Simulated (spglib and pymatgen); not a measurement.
```cif
data_Fe8Hf2Ti2
_chemical_formula_sum 'Hf2 Ti2 Fe8'
_space_group_name_H-M_alt 'P-3m1'
_space_group_IT_number 164
_space_group_name_Hall '-P 3 2"'
_cell_length_a 4.87824
_cell_length_b 4.87824
_cell_length_c 7.90674
_cell_angle_alpha 90.000
_cell_angle_beta 90.000
_cell_angle_gamma 120.000
loop_
_atom_site_label
_atom_site_type_symbol
_atom_site_symmetry_multiplicity
_atom_site_Wyckoff_symbol
_atom_site_fract_x
_atom_site_fract_y
_atom_site_fract_z
_atom_site_occupancy
Hf1 Hf 2 d 0.66667 0.33333 0.43163 1
Ti1 Ti 2 d 0.66667 0.33333 0.05602 1
Fe1 Fe 1 b 0.00000 0.00000 0.50000 1
Fe2 Fe 1 a 0.00000 0.00000 0.00000 1
Fe3 Fe 6 i 0.16933 0.33867 0.24473 1
```

### Question
Describe the stacking of atomic layers parallel to (001) and the surface mesh of an ideal cut.

### Answer
Surface mesh 4.878 Å × 4.878 Å, angle 120.0°, area 20.61 Å². The stacking repeats (up to a lateral shift) every 7.907 Å. Layers (atoms within 0.1 Å grouped), per mesh:

```csv
layer,height (Å),atoms,gap to next (Å)
1,0.00,Fe3,1.48
2,1.48,Hf,0.54
3,2.02,Fe,0.54
4,2.56,Hf,1.48
5,4.04,Fe3,1.49
6,5.53,Ti,0.44
7,5.97,Fe,0.44
8,6.41,Ti,1.49
```

Structure: Materials Project mp-1224401, relaxed with DFT. Analysis: spglib and pymatgen, 0.01 Å.
